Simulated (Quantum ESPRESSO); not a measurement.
Short convergence ladders for SiRu (P4mm, 2 atoms in the cell)

```
SiRu
1.0
    2.90154     0.00000     0.00000
    0.00000     2.90154     0.00000
    0.00000     0.00000     2.90154
Si Ru
1 1
Direct
  0.50000   0.50000   0.51723
  0.00000   0.00000   0.00000
```

Base method: LDA (PZ), GBRV 1.5 ultrasoft (LDA) pseudopotentials (plane waves; Quantum ESPRESSO).

Base settings: ecutwfc = 40 Ry; ecutrho = 320 Ry; occupations = smearing; smearing = fermi-dirac; degauss = 0.0073499 Ry; potentials = {Si: si_lda_v1.uspp.F.UPF, Ru: ru_lda_v1.2.uspp.F.UPF}; K_POINTS = automatic 11 11 11 0 0 0; conv_thr = 1e-10 Ry.

The count of work is k-points × plane waves × bands × iterations; it is no time. Core times come from one kind of shared machine, to one figure; runs under 30 s give none.

**The k-point mesh at a smearing width of 0.02 eV**

In this ladder: degauss = 0.00147 Ry.

Only quantities that move along the ladder and can be compared are tabulated.

| K_POINTS | free energy less the last step's (meV/atom) | pressure (GPa) | largest difference of a force vector from the last step's (eV/Å) | count of work / last |
|---|---|---|---|---|
| automatic 4 4 4 0 0 0 | 99.35 | 0.65 | 0.033 | 0.013 |
| automatic 5 5 5 0 0 0 | 1.60 | -2.30 | 0.014 | 0.012 |
| automatic 6 6 6 0 0 0 | -4.15 | -1.68 | 0.032 | 0.030 |
| automatic 7 7 7 0 0 0 | 22.47 | -1.01 | 0.011 | 0.030 |
| automatic 8 8 8 0 0 0 | -3.79 | -2.67 | 0.014 | 0.051 |
| automatic 10 10 10 0 0 0 | -4.10 | -2.13 | 0.008 | 0.086 |
| automatic 12 12 12 0 0 0 | 2.46 | -2.15 | 0.012 | 0.13 |
| automatic 15 15 15 0 0 0 | 0.07 | -2.00 | 0.007 | 0.20 |
| automatic 27 27 27 0 0 0 | 0.00 | -2.12 | 0.000 | 1.0 |

Coarsest K_POINTS that holds the pressure within 0.5 GPa of the last step, with all finer ones: automatic 10 10 10 0 0 0, at 0.086 of the last step's count of work; the step before is off by 0.55 GPa.

Coarsest K_POINTS that holds the free energy within 1 meV/atom of the last step, with all finer ones: automatic 15 15 15 0 0 0, at 0.20 of the last step's count of work; the step before is off by 2.5 meV/atom.

Two neighbours can agree and both be off: automatic 8 8 8 0 0 0 and automatic 10 10 10 0 0 0 differ by 0.31 meV/atom in the free energy, yet lie about 4.1 meV/atom from the last step.

**The width of Fermi-Dirac smearing**

In this ladder: K_POINTS = automatic 18 18 18 0 0 0.

Narrow widths need finer meshes than wide ones, so the last steps can hold mesh noise.

Only quantities that move along the ladder and can be compared are tabulated; pressure and forces are left out, as mesh noise rules them at narrow widths.

| degauss | free energy less the last step's (meV/atom) | energy extrapolated to zero width less the last step's (meV/atom) |
|---|---|---|
| 0.073499 Ry | -735.53 | 127.90 |
| 0.036749 Ry | -125.56 | 44.62 |
| 0.02205 Ry | -29.09 | 11.79 |
| 0.0147 Ry | -8.39 | 2.85 |
| 0.0073499 Ry | 0.00 | 0.00 |

Widest degauss that holds the free energy within 5 meV/atom: not settled: the last two steps still differ by 8.4 meV/atom, over half the tolerance, so the ladder does not show it.

Widest degauss that holds the energy extrapolated to zero width within 2 meV/atom: not settled: the last two steps still differ by 2.8 meV/atom, over half the tolerance, so the ladder does not show it.

**The width of cold smearing**

In this ladder: smearing = marzari-vanderbilt; K_POINTS = automatic 18 18 18 0 0 0.

Narrow widths need finer meshes than wide ones, so the last steps can hold mesh noise.

Only quantities that move along the ladder and can be compared are tabulated; pressure and forces are left out, as mesh noise rules them at narrow widths.

| degauss | free energy less the last step's (meV/atom) | core time / last (rough) |
|---|---|---|
| 0.036749 Ry | 2.46 | 1 |
| 0.02205 Ry | 0.17 | 0.9 |
| 0.0147 Ry | 0.06 | 1.0 |
| 0.0073499 Ry | 0.04 | 1.0 |
| 0.0036749 Ry | 0.00 | 1 |

Widest degauss that holds the free energy within 2 meV/atom of the last step, with all finer ones: 0.02205 Ry; the step before is off by 2.5 meV/atom.

On the base run: the starting cell comes from a database of computed structures (which also holds hypothetical and non-ambient phases and stackings), without a prior relaxation at this level. Its lattice was rescaled by up to half a per cent. One atom was moved a little off its site on purpose. Spin polarisation is off.

Left out of this page: 4 runs of the series outside the window shown, repeating another row's setting, or not comparable; 1 run of the series unsound by tests on forces, stress, charge or solver warnings.
